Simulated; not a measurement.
# TaAs in Fm-3m

Space group Fm-3m (No. 225); a = 5.2376 Å, b = 5.2376 Å, c = 5.2376 Å, α = 90.00°, β = 90.00°, γ = 90.00°

```json
[
 {"atom": "As", "site": "4a", "symmetry": "m-3m", "x": "0.0000", "y": "0.0000", "z": "0.0000"},
 {"atom": "Ta", "site": "4b", "symmetry": "m-3m", "x": "0.5000", "y": "0.5000", "z": "0.5000"}
]
```

Task: Describe the stacking of atomic layers parallel to (001) and the surface mesh of an ideal cut.

Result: Surface mesh 3.704 Å × 3.704 Å, angle 90.0°, area 13.72 Å². The stacking repeats (up to a lateral shift) every 2.619 Å. Layers (atoms within 0.1 Å grouped), per mesh:

```csv
layer,height (Å),atoms,gap to next (Å)
1,0.00,As Ta,2.62
```

Relaxed structure: r2SCAN, not spin-polarised, no dispersion term. These elements were put into this structure type; it need not be a real phase. Worked out with spglib and pymatgen to 0.01 Å.
